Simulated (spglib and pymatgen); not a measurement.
```cif
data_Ni38P24Yb10
_chemical_formula_sum 'Yb10 Ni38 P24'
_space_group_name_H-M_alt 'C2/m'
_space_group_IT_number 12
_space_group_name_Hall '-C 2y'
_cell_length_a 28.41786
_cell_length_b 3.68239
_cell_length_c 9.11201
_cell_angle_alpha 90.000
_cell_angle_beta 103.845
_cell_angle_gamma 90.000
loop_
_atom_site_label
_atom_site_type_symbol
_atom_site_symmetry_multiplicity
_atom_site_Wyckoff_symbol
_atom_site_fract_x
_atom_site_fract_y
_atom_site_fract_z
_atom_site_occupancy
Yb1 Yb 2 a 0.00000 0.00000 0.00000 1
Yb2 Yb 4 i 0.07860 0.00000 0.68490 1
Yb3 Yb 4 i 0.17530 0.50000 0.26920 1
Ni1 Ni 2 d 0.00000 0.50000 0.50000 1
Ni2 Ni 4 i 0.21990 0.50000 0.00750 1
Ni3 Ni 4 i 0.34910 0.00000 0.40640 1
Ni4 Ni 4 i 0.25770 0.00000 0.40620 1
Ni5 Ni 4 i 0.34340 0.50000 0.01080 1
Ni6 Ni 4 i 0.02610 0.00000 0.33700 1
Ni7 Ni 4 i 0.41270 0.00000 0.05000 1
Ni8 Ni 4 i 0.06580 0.50000 0.20050 1
Ni9 Ni 4 i 0.11680 0.00000 0.38730 1
Ni10 Ni 4 i 0.20520 0.00000 0.77300 1
P1 P 4 i 0.23280 0.00000 0.15740 1
P2 P 4 i 0.34970 0.00000 0.16240 1
P3 P 4 i 0.10100 0.00000 0.12310 1
P4 P 4 i 0.19380 0.00000 0.51920 1
P5 P 4 i 0.48500 0.00000 0.22890 1
P6 P 4 i 0.42470 0.00000 0.55060 1
```

What layers does a cut along (010) meet, and what is the surface unit cell?

Surface mesh 9.112 Å × 27.689 Å, angle 94.8°, area 251.42 Å². The stacking repeats (up to a lateral shift) every 1.841 Å. Layers (atoms within 0.1 Å grouped), per mesh:

| layer | height (Å) | atoms | gap to next (Å) |
|---|---|---|---|
| 1 | 0.00 | Ni19 P12 Yb5 | 1.84 |

Structure: Materials Project mp-1201580, relaxed with DFT. (spglib and pymatgen; tolerance 0.01 Å.)
